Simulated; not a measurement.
DFT, PBE, plane waves, the program's default PAW files: CsLaS2, supercell, atoms displaced (from the phase in space group 166, mp-561586), 4 atoms. Basis and mesh were picked for this test and aren't claimed converged.

| Property | Result |
|---|---|
| cell | 8.48, 8.48, 8.48 Å; 29.6, 29.6, 29.6° |
| distance to the nearest atom | 2.88 to 3.53 Å |
| task | single point |
| k mesh | 4×4×4 |
| hamiltonian.xc | pbe |
| kind of files | paw |
| scf.occupations.method | gaussian |
| scf.occupations.width | 0.05 eV |
| scf.initial_density.chi_scale | 0.1 |
| output.forces | true |
| binding of workers (--pin) | off |
| k-point pools (--kpoint-pools) | 1 |
| memory maximum (--max-ram) | 8GiB |
| accuracy | medium (default) |
| basis.precision | auto (default) |
| basis.xc_grid | 2 (default) |
| scf.eigensolver.kind | auto (default) |
| scf.convergence.dr2_threshold | 1.31649e-07 (default) |
| scf.lower_state_search | light (default) |
| k-points after symmetry | 36 |
| bands at the start | 20 |
| electrons | 32 |
| plane waves at Γ | 2577 |
| cutoff (eV) | 420 |
| FFT grid | 30×30×60 |
| symmetry operations | 1 |

Settings of this run: scf.mixing.algorithm = anderson, scf.mixing.preconditioner = auto, scf.mixing.ndim = 1, scf.algorithm = auto; 4 threads.

| iteration | dr2 (eV) | Hψ |
|---|---|---|
| 1 | 6.16e-1 | 3605 |
| 2 | 2.06e-1 | 1232 |
| 3 | 8.17e-2 | 861 |
| 4 | 3.46e-2 | 868 |
| 5 | 1.49e-2 | 1107 |
| 6 | 6.79e-3 | 727 |
| 7 | 3.13e-3 | 728 |
| 8 | 1.49e-3 | 725 |
| 9 | 7.13e-4 | 727 |
| 10 | 3.48e-4 | 724 |
| 11 | 1.71e-4 | 724 |
| 12 | 8.48e-5 | 726 |
| 13 | 4.24e-5 | 747 |
| 14 | 2.13e-5 | 755 |
| 15 | 1.08e-5 | 806 |
| 16 | 5.46e-6 | 869 |
| 17 | 2.79e-6 | 887 |
| 18 | 1.43e-6 | 899 |
| 19 | 7.34e-7 | 892 |
| 20 | 3.79e-7 | 876 |
| 21 | 1.96e-7 | 846 |
| 22 | 1.01e-7 | 2439 |

It converged after 22 SCF iterations (all cycles of the run, searches included).

Which change of one setting makes this cycle converge in far fewer steps?

Several could match; the one computed here: scf.mixing.ndim = not set (9 SCF iterations (all cycles of the run, searches included)) or scf.mixing.ndim = 4 (9 SCF iterations (all cycles of the run, searches included)) or scf.mixing.ndim = 16 (9 SCF iterations (all cycles of the run, searches included)), all else kept. With more settings changed, the fewest of all runs of this system: scf.mixing.algorithm = auto (default), scf.mixing.preconditioner = local_kerker, scf.mixing.ndim = not set (7). The first change moves the result by: energy under 0.001 meV/atom, forces (largest component) 0.054 meV/Å. Counts are of single runs.

Keys are those of the program.
